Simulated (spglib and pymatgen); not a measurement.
This cell was written in a non-standard basis with a shifted origin.

```
Lu3Al
1.0
    9.91368    -5.72367     5.23367
    6.60912     0.00000     5.23367
    0.00000     0.00000     5.23367
Al Lu
2 6
Direct
  0.89799   0.85021   0.39361
  0.56465   0.85021   0.22694
  0.40371   0.33304   0.40505
  0.40371   0.85021   0.88788
  0.05893   0.85021   0.73266
  0.57610   0.33304   0.73266
  0.88654   0.36738   0.88788
  0.05893   0.36738   0.21549
```

Problem. Determine the space group and list the independent atoms.

Solution. Hexagonal, point group 6/mmm, Pearson symbol hP8; the primitive cell holds 8 atoms. Sites, in one of the equivalent choices of origin:

Space group P6₃/mmc (No. 194); a = 6.6091 Å, b = 6.6091 Å, c = 5.2337 Å, α = 90.00°, β = 90.00°, γ = 120.00°

```json
[
 {"atom": "Lu", "site": "6h", "symmetry": "mm2", "x": "0.1724", "y": "0.3448", "z": "0.2500"},
 {"atom": "Al", "site": "2d", "symmetry": "-6m2", "x": "0.6667", "y": "0.3333", "z": "0.2500"}
]
```

Coordinates from mp-973266 of the Materials Project (computed, not measured). Analysis: spglib and pymatgen, 0.01 Å.
